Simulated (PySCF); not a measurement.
Gas-phase reaction: Si(OH)4 + H2O → H2SiO + 2 H2O2

Computed with PySCF (xtb for GFN2) and rigid-rotor harmonic-oscillator thermochemistry at 1 bar. S°(298 K) at PBE0/def2-TZVP differs from the NASA 1993 table for H2O2 (-8 J/mol/K); whether the harmonic model or the table's entry is off was not settled. † marks an energy on the PBE0/def2-TZVP geometry and frequencies; other levels use their own. CCSD(T) freezes the core. 6-31G* has spherical d functions here. All species are closed-shell singlets. B3LYP is the form with VWN-RPA correlation. No R ln 2 is added for the mirror-image form of H2O2. H2SiO: computed as isolated molecules; such fragments, hydroxides, amides, oligomers or adducts are transient or little studied in the gas. CCSD(T) isn't extrapolated to the basis-set limit; its ΔH°(298 K) is 1121.3 kJ in def2-SVP and 1198.8 kJ in def2-TZVPP. The harmonic model lacks anharmonicity and excited electronic states, which grow with temperature; levels with a mode under 35 cm⁻¹ are left out. Internal rotation in Si(OH)4, H2O2 is treated as a harmonic vibration of one conformer, which makes the entropy rough. Warning, large T1 diagnostic: H2SiO (CCSD(T)/def2-TZVPP†). Warning, point group unlike the PBE0 one: H2O2 (GFN2-xTB).

ΔH° and ΔS° at 298 K: B3LYP/6-31G* 1067 kJ, 174 J/K; BLYP/def2-TZVP† 1077 kJ, 171 J/K; CCSD(T)/def2-TZVPP† 1199 kJ, 171 J/K; GFN2-xTB 810 kJ, 173 J/K.

### Question
With the heat capacities included, give log10 K (1 bar) at 500, 600, 800, 1400, 2000 K from B3LYP/6-31G*, BLYP/def2-TZVP†, CCSD(T)/def2-TZVPP†, GFN2-xTB.

### Answer
| T (K) | B3LYP/6-31G* | BLYP/def2-TZVP† | CCSD(T)/def2-TZVPP† | GFN2-xTB |
|---|---|---|---|---|
| 500 | -102.5 | -103.8 | -116.5 | -75.7 |
| 600 | -84.1 | -85.1 | -95.7 | -61.7 |
| 800 | -61.0 | -61.9 | -69.8 | -44.2 |
| 1400 | -31.5 | -32.1 | -36.7 | -22.0 |
| 2000 | -19.8 | -20.3 | -23.5 | -13.2 |
